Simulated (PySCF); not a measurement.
Gas-phase reaction: 2 CH₂F + C₂H₅F + 2 C ⇌ 3 CH₂CHF

Method: PySCF energies (xtb for GFN2) plus ideal-gas RRHO corrections (1 bar). † marks an energy on the PBE0/def2-TZVP geometry and frequencies; other levels use their own. MP2 and CCSD(T) freeze the core. 6-31G* has spherical d functions here. Open shells (unrestricted): CH₂F (multiplicity 2), C (multiplicity 3, electronic degeneracy 9); the rest are closed-shell singlets. GFN2 has no spin-polarisation term. Spin-orbit splitting is ignored; it lowers the true energy and changes the entropy of C. CH₂F: computed as isolated molecules; such fragments, hydroxides, amides, oligomers or adducts are transient or little studied in the gas. MP2 isn't extrapolated to the basis-set limit; its ΔH°(298 K) is -1514.4 kJ in def2-SVP and -1537.9 kJ in def2-TZVPP. CCSD(T) isn't extrapolated to the basis-set limit; its ΔH°(298 K) is -1465.7 kJ in def2-SVP and -1474.9 kJ in def2-TZVPP. The harmonic model lacks anharmonicity and excited electronic states, which grow with temperature; levels with a mode under 35 cm⁻¹ are left out. Internal rotation in C₂H₅F is treated as a harmonic vibration of one conformer, which makes the entropy rough.

| level | ΔE electronic, kJ | ΔH°(298 K), kJ | ΔS°(298 K), J/K | ΔG°(1800 K), kJ |
|---|---|---|---|---|
| BLYP/def2-TZVP† | -1553 | -1526 | -296 | -974 |
| CCSD(T)/def2-TZVPP† | -1502 | -1475 | -296 | -923 |
| GFN2-xTB | -2027 | -2000 | -300 | -1440 |
| HF/6-31G* | -1059 | -1029 | -294 | -478 |
| MP2/def2-SVP† | -1542 | -1514 | -296 | -962 |
| MP2/def2-TZVPP† | -1565 | -1538 | -296 | -986 |
| PBE0/def2-QZVP† | -1558 | -1530 | -296 | -978 |
| PBE0/def2-SVP† | -1583 | -1556 | -296 | -1003 |
ΔH° is lowest at GFN2-xTB and highest at HF/6-31G*. No reference value is set beside these.
